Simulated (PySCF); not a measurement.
Ge2H5, SMILES [GeH2][GeH3], multiplicity 2.

Coordinates come from a PBE0-D3(BJ)/def2-TZVP optimisation. The isomer is the one that the SMILES or the coordinates give; other isomers of the formula were not compared.

The numbers are results of PBE/def2-TZVPD in PySCF, not measurements.

| Quantity | Result |
|---|---|
| total energy | -4156.32315 hartree |
| point group | Cs |
| α spin, highest occupied and lowest empty level | -5.09 and -0.89 eV |
| β spin, highest occupied and lowest empty level | -7.23 and -3.77 eV |
| dipole moment | 0.17 D |
| quadrupole, principal values (traceless, Buckingham form, about the centre of nuclear charge) | -0.35, -0.15, 0.50 D·Å |
| mean static polarisability | 75.3 bohr³ (11.16 Å³) |
| polarisability, principal values | 64.4, 66.3, 95.2 bohr³ |
| ⟨S²⟩ | 0.752 (pure state 0.75) |
